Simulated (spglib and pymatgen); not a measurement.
Space group P-62m (No. 189); a = b = 7.801 Å, c = 3.292 Å, α = β = 90.00°, γ = 120.00°

| atom | site | symmetry | x | y | z |
|---|---|---|---|---|---|
| Hf | 3g | m2m | 0.7491 | 0.7491 | 0.5000 |
| Hf | 3f | m2m | 0.0000 | 0.6027 | 0.0000 |
| Ga | 2d | -6.. | 0.3333 | 0.6667 | 0.5000 |
| Fe | 1a | -62m | 0.0000 | 0.0000 | 0.0000 |

### Question
Do the factor-group analysis of the Γ-point phonons.

### Answer
Point group -6m2, 9 atoms in the primitive cell, 27 modes. Γ = 2A1' + 2A2' + 7E' + A1'' + 4A2'' + 2E''. Acoustic: E' + A2''. IR active: 6E' + 3A2''. Raman active: 2A1' + 6E' + 2E''. Silent: 2A2' + A1''. (Labels as in phonopy's character tables, standard setting.)

The structure is the DFT-relaxed one (GGA, GGA+U or r2SCAN) of Materials Project entry mp-1087487. By spglib and pymatgen, symprec 0.01 Å.
